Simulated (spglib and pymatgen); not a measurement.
Space group P4₁32 (No. 213); a = b = c = 6.6108 Å, α = β = γ = 90.00°

```
atom  site  symmetry       x       y       z
----  ----  --------  ------  ------  ------
V      12d       ..2  0.1250  0.2079  0.4579
Ga      8c       .3.  0.0690  0.0690  0.0690
N       4a       .32  0.3750  0.3750  0.3750
```

Question: How many optical modes are there at Γ, of which symmetry, and which show in IR and Raman spectra?

Answer: Point group 432, 24 atoms in the primitive cell, 72 modes. Γ = 2A1 + 4A2 + 6E + 10T1 + 8T2. Acoustic: T1. IR active: 9T1. Raman active: 2A1 + 6E + 8T2. Silent: 4A2. (Labels as in phonopy's character tables, standard setting.)

The structure is the DFT-relaxed one (GGA, GGA+U or r2SCAN) of Materials Project entry mp-1190661. By spglib and pymatgen, symprec 0.01 Å.
